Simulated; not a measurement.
Trial structure: [C4H5Si]+ (intended: bonds 3 C–C, 3 C–H, 2 C–Si, 2 H–Si), every atom displaced at random, sigma 0.10 A.

```xyz
10

C      0.5562    -0.9499    -0.4822
C     -0.6300    -1.6412    -0.1539
C     -1.1364    -0.1387    -0.1109
C     -0.2382     1.1338     0.1923
Si     1.5577     0.3285     0.3656
H     -1.1458    -2.2221    -0.3137
H     -2.1220     0.0716    -0.8185
H     -0.7311     2.1464     0.2437
H      2.2679     1.3267    -0.5036
H      1.6215    -0.0551     1.5813
```
Charge +1, spin multiplicity 1.

What does the optimisation end at, by PBE0/def2-TZVP, restricted?

After 12 energy evaluations the energy has fallen by 139.2 kcal/mol and the intended bonds are there. The end point (C1): minimum.

Final geometry:
```xyz
10

C      0.5459    -0.9473    -0.6178
C     -0.6132    -1.3965    -0.2510
C     -1.1831    -0.0214    -0.2194
C     -0.3894     0.9941     0.2264
Si     1.3932     0.4400     0.3896
H     -1.1157    -2.3472    -0.1326
H     -2.1317     0.1369    -0.7299
H     -0.7069     2.0203     0.0575
H      2.3241     1.2963    -0.3591
H      1.8766    -0.1752     1.6363
```

Bonds are judged by distance (1.2 times the sum of covalent radii, 1.32 for bridging hydrogen, 1.5 where pieces are held stiffly; atoms across a flat four-ring of two O, N, S or halogen bridges, and doubly bridged s-block atoms, are not joined).
